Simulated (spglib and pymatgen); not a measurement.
This cell was written in a non-standard basis with a shifted origin.

```
Tl2TeO6
1.0
  -13.70638     7.91339     5.01986
   -4.56879     7.91339     5.01986
  -13.70638     7.91339     0.00000
O Te Tl
18 3 6
Direct
  0.27270   0.19249   0.69191
  0.88828   0.55276   0.07251
  0.35677   0.60012   0.34168
  0.87527   0.58992   0.37892
  0.28947   0.58992   0.74352
  0.35078   0.55276   0.01277
  0.29403   0.14701   0.34002
  0.02330   0.85610   0.72011
  0.50231   0.93874   0.39925
  0.18862   0.19907   0.11053
  0.96481   0.93874   0.07200
  0.54838   0.83932   0.07034
  0.75653   0.14701   0.33951
  0.78757   0.60012   0.79096
  0.68690   0.19249   0.03310
  0.11758   0.83932   0.30149
  0.75782   0.19907   0.62106
  0.60910   0.85610   0.66850
  0.29279   0.87951   0.20601
  0.80400   0.87951   0.36147
  0.78158   0.87951   0.05055
  0.50646   0.16583   0.70601
  0.50646   0.16583   0.99234
  0.66932   0.50297   0.20601
  0.36545   0.30685   0.41968
  0.66932   0.50297   0.82948
  0.53973   0.63257   0.58254
```

Question: Reduce this cell to its standard setting and name the space group.

Answer: Trigonal, point group 32, Pearson symbol hP27; the primitive cell holds 27 atoms. Sites, in one of the equivalent choices of origin:

Space group P321 (No. 150); a = b = 9.138 Å, c = 5.020 Å, α = β = 90.00°, γ = 120.00°

```tsv
atom	site	symmetry	x	y	z
Tl	3f	.2.	0.7137	0.7137	0.5000
Tl	3e	.2.	0.0000	0.6235	0.0000
Te	2d	3..	0.6667	0.3333	0.4888
Te	1a	32.	0.0000	0.0000	0.0000
O	6g	1	0.2446	0.4658	0.2929
O	6g	1	0.5380	0.1353	0.2688
O	6g	1	0.1996	0.1199	0.2154
```

Structure: Materials Project mp-18191, relaxed with DFT. Analysis: spglib and pymatgen, 0.01 Å.
